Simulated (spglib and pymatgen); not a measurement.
Space group Pmmn, origin choice 1 (No. 59); a = 3.5275 Å, b = 12.8489 Å, c = 5.6748 Å, α = 90.00°, β = 90.00°, γ = 90.00°

```
atom  site  symmetry       x       y       z
----  ----  --------  ------  ------  ------
Ni      4e       m..  0.0000  0.4014  0.4519
Ni      2b       mm2  0.0000  0.5000  0.0628
Ni      4e       m..  0.0000  0.2100  0.3623
Ni      2a       mm2  0.0000  0.0000  0.2686
Mo      4e       m..  0.5000  0.3324  0.1162
P       4e       m..  0.5000  0.1380  0.1755
P       2a       mm2  0.0000  0.0000  0.6721
```

The cell is strained by +2 % along [110]; perpendicular directions and fractional coordinates are kept.

### Question
Which space group has the crystal after this change?

### Answer
Monoclinic, point group 2/m (order 4, from 8), Pearson symbol mP22. Geometry alone; nothing is said of energy. Sites in one of the equivalent settings:

Space group P2/c (No. 13); a = 3.533 Å, b = 5.675 Å, c = 13.522 Å, α = γ = 90.00°, β = 104.56°

| atom | site | symmetry | x | y | z |
|---|---|---|---|---|---|
| Ni | 4g | 1 | 0.4014 | 0.5481 | 0.1514 |
| Ni | 2f | 2 | 0.5000 | 0.0628 | 0.7500 |
| Ni | 4g | 1 | 0.2100 | 0.3623 | 0.4600 |
| Ni | 2e | 2 | 0.0000 | 0.2686 | 0.2500 |
| Mo | 4g | 1 | 0.1676 | 0.1162 | 0.9176 |
| P | 4g | 1 | 0.3620 | 0.1755 | 0.1120 |
| P | 2e | 2 | 0.0000 | 0.6721 | 0.2500 |

The structure is the DFT-relaxed one (GGA, GGA+U or r2SCAN) of Materials Project entry mp-630883. By spglib and pymatgen, symprec 0.01 Å.
